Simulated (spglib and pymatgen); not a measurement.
```yaml
crystal:
  lattice:
    - [-3.66051, 5.22554, 3.77903]
    - [3.66051, -5.22554, 3.77903]
    - [3.66051, 5.22554, -3.77903]
  atoms:
    - { symbol: Na, position: [0.00000, 0.00000, 0.00000] }
    - { symbol: Na, position: [0.50000, 0.00000, 0.50000] }
    - { symbol: Na, position: [0.00000, 0.50000, 0.00000] }
    - { symbol: Na, position: [0.00000, 0.00000, 0.50000] }
    - { symbol: Mg, position: [0.50000, 0.00000, 0.00000] }
    - { symbol: Mg, position: [0.50000, 0.50000, 0.50000] }
    - { symbol: V, position: [0.50000, 0.50000, 0.00000] }
    - { symbol: V, position: [0.00000, 0.50000, 0.50000] }
    - { symbol: F, position: [0.82381, 0.73046, 0.09335] }
    - { symbol: F, position: [0.17619, 0.26954, 0.90665] }
    - { symbol: F, position: [0.13711, 0.73046, 0.40665] }
    - { symbol: F, position: [0.86289, 0.26954, 0.59335] }
    - { symbol: F, position: [0.55083, 0.63376, 0.31597] }
    - { symbol: F, position: [0.44917, 0.36624, 0.68403] }
    - { symbol: F, position: [0.81779, 0.23486, 0.18403] }
    - { symbol: F, position: [0.18221, 0.76514, 0.81597] }
    - { symbol: F, position: [0.44917, 0.76514, 0.08293] }
    - { symbol: F, position: [0.55083, 0.23486, 0.91707] }
    - { symbol: F, position: [0.18221, 0.36624, 0.41707] }
    - { symbol: F, position: [0.81779, 0.63376, 0.58293] }
    - { symbol: F, position: [0.59027, 0.84027, 0.75000] }
    - { symbol: F, position: [0.40973, 0.15973, 0.25000] }
```

Q: Write the same structure as an XYZ file.

A: 
```xyz
22
Lattice="-3.6605 5.2255 3.7790 3.6605 -5.2255 3.7790 3.6605 5.2255 -3.7790" Properties=species:S:1:pos:R:3 pbc="T T T"
Na     0.0000     0.0000     0.0000
Na     0.0000     5.2255     0.0000
Na     1.8303    -2.6128     1.8895
Na     1.8303     2.6128    -1.8895
Mg    -1.8303     2.6128     1.8895
Mg     1.8303     2.6128     1.8895
V      0.0000     0.0000     3.7790
V      3.6605     0.0000     0.0000
F      0.0000     0.9756     5.5209
F      3.6605     4.2499    -1.7418
F      3.6605    -0.9756     1.7418
F      0.0000     6.2011     2.0372
F      1.4602     1.2178     3.2825
F      2.2003     4.0078     0.4965
F     -1.4602     4.0078     3.2825
F      5.1207     1.2178     0.4965
F      1.4602    -1.2178     4.2755
F      2.2003     6.4433    -0.4965
F      2.2003     1.2178     0.4965
F      1.4602     4.0078     3.2825
F      3.6605     2.6128     2.5718
F      0.0000     2.6128     1.2073
```

The structure is the DFT-relaxed one (GGA, GGA+U or r2SCAN) of Materials Project entry mp-1210449. Analysis: spglib and pymatgen, 0.01 Å.
